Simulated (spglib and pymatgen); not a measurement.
Space group Fm-3m (No. 225); a = 10.391 Å, b = 10.391 Å, c = 10.391 Å, α = 90.00°, β = 90.00°, γ = 90.00°

```
atom  site  symmetry       x       y       z
----  ----  --------  ------  ------  ------
Zn      8c      -43m  0.2500  0.2500  0.2500
Zn      4a      m-3m  0.0000  0.0000  0.0000
Ni     48h      m.m2  0.0000  0.1691  0.1691
Ni     32f       .3m  0.3830  0.3830  0.3830
B      24e      4m.m  0.0000  0.0000  0.2748
```

Primitive lattice vectors (Å):
```
0.0000  5.1956  5.1956
5.1956  0.0000  5.1956
5.1956  5.1956  0.0000
```

Problem. Give the reciprocal lattice vectors (with 2π) and the volume of the Brillouin zone.

Solution. rows in 1/Å:
```
-0.6047   0.6047   0.6047
 0.6047  -0.6047   0.6047
 0.6047   0.6047  -0.6047
```

Zone volume 0.8843 Å⁻³.

Problem. How many irreducible k-points remain of a Γ-centred 4×4×4 mesh, with time reversal?

Solution. 8 of 64.

The structure is the DFT-relaxed one (GGA, GGA+U or r2SCAN) of Materials Project entry mp-10131. Analysis: spglib and pymatgen, 0.01 Å.
